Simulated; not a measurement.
Input for the program: R-B3LYP/def2-TZVPPD on AsH3 (SMILES [AsH3]). Files ending in .json are basis or fitting sets from the Basis Set Exchange.

Input for the program:
```yaml
crystal:
  periodic: [false, false, false]
  atoms:
    - {symbol: As, position_ang: [-0.16200513, 0.17629576, -0.31535778]}
    - {symbol: H, position_ang: [-1.20082346, -0.91808891, -0.51505773]}
    - {symbol: H, position_ang: [0.96449427, -0.83068732, -0.13223707]}
    - {symbol: H, position_ang: [0.09795560, 0.29750990, -1.81486621]}
basis:
  gaussian:
    orbitals: def2-TZVPPD.json
hamiltonian:
  xc: {name: B3LYP}
scf: {lower_state_search: off}
```

Output:

```
Functional definition: B3LYP
[...]
these checks for a lower state are left out or cut short: stability, starts, cluster_reference, orbital_swaps, neighbouring_geometries, increment
integrals: 0.02 GiB planned
609 factors; their error is unknown
mean field: 0.27 GiB planned
mean field evaluation 1: about -60890.7329 eV, gradient 1.3e1 eV
mean field evaluation 2: about -60890.9655 eV, gradient 8.1e0 eV
mean field evaluation 4: about -60891.0473 eV, gradient 4.0e-1 eV
mean field evaluation 8: about -60891.2370 eV, gradient 1.9e-2 eV
mean field -60891.23699132 eV, -2237.7116858683 hartree, gradient 2.6e-6 eV, S^2 0.000000; 0 other end points of the search recorded, 0 dependent functions left out
reference -60891.23718356 eV, -2237.7116929330 hartree; 18, 18 occupied and 87, 87 virtual orbitals, 609 factors
Total energy: -60891.23718356 eV, -2237.7116929330 hartree
Checks for a lower state left out: stability, starts, cluster_reference, orbital_swaps, neighbouring_geometries, increment
```

The calculation finished and met its thresholds.

Cost: roughly 1.4 core-seconds.
